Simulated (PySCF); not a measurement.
Gas-phase reaction: Ti(OH)4 + 2 HO2 = TiO2 + 3 H2O2

Energies from PySCF, thermal terms from the rigid-rotor harmonic-oscillator model, ideal gas at 1 bar. S°(298 K) at PBE0/def2-TZVP differs from the NASA 1993 table for H2O2 (-8 J/mol/K); whether the harmonic model or the table's entry is off was not settled. † marks an energy on the PBE0/def2-TZVP geometry and frequencies; other levels use their own. MP2 and CCSD(T) freeze the core. 6-31G* has spherical d functions here. Open shells (unrestricted): HO2 (multiplicity 2); the rest are closed-shell singlets. B3LYP is the form with VWN-RPA correlation. No R ln 2 is added for the mirror-image form of H2O2. Ti(OH)4: computed as isolated molecules; such fragments, hydroxides, amides, oligomers or adducts are transient or little studied in the gas. MP2 isn't extrapolated to the basis-set limit; its ΔH°(298 K) is 466.9 kJ in def2-SVP and 432.9 kJ in def2-TZVPP. CCSD(T) isn't extrapolated to the basis-set limit. The harmonic model lacks anharmonicity and excited electronic states, which grow with temperature; levels with a mode under 35 cm⁻¹ are left out. Internal rotation in H2O2 is treated as a harmonic vibration of one conformer, which makes the entropy rough. Warning, large T1 diagnostic: Ti(OH)4, TiO2 (CCSD(T)/def2-SVP†).

```json
[
 {"level": "B3LYP/def2-TZVP†", "ΔE electronic, kJ": "576", "ΔH°(298 K), kJ": "589", "ΔS°(298 K), J/K": "114", "ΔG°(600 K), kJ": "525"},
 {"level": "BLYP/def2-TZVP†", "ΔE electronic, kJ": "535", "ΔH°(298 K), kJ": "549", "ΔS°(298 K), J/K": "114", "ΔG°(600 K), kJ": "484"},
 {"level": "CCSD(T)/def2-SVP†", "ΔE electronic, kJ": "554", "ΔH°(298 K), kJ": "568", "ΔS°(298 K), J/K": "114", "ΔG°(600 K), kJ": "503"},
 {"level": "HF/6-31G*", "ΔE electronic, kJ": "803", "ΔH°(298 K), kJ": "823", "ΔS°(298 K), J/K": "105", "ΔG°(600 K), kJ": "764"},
 {"level": "HF/def2-TZVP†", "ΔE electronic, kJ": "837", "ΔH°(298 K), kJ": "850", "ΔS°(298 K), J/K": "114", "ΔG°(600 K), kJ": "786"},
 {"level": "M06-2X/def2-TZVP†", "ΔE electronic, kJ": "616", "ΔH°(298 K), kJ": "630", "ΔS°(298 K), J/K": "114", "ΔG°(600 K), kJ": "565"},
 {"level": "MP2/def2-TZVPP†", "ΔE electronic, kJ": "419", "ΔH°(298 K), kJ": "433", "ΔS°(298 K), J/K": "114", "ΔG°(600 K), kJ": "369"},
 {"level": "ωB97M-V/def2-TZVP†", "ΔE electronic, kJ": "578", "ΔH°(298 K), kJ": "592", "ΔS°(298 K), J/K": "114", "ΔG°(600 K), kJ": "527"}
]
```
ΔH° is lowest at MP2/def2-TZVPP† and highest at HF/def2-TZVP†. No reference value is set beside these.
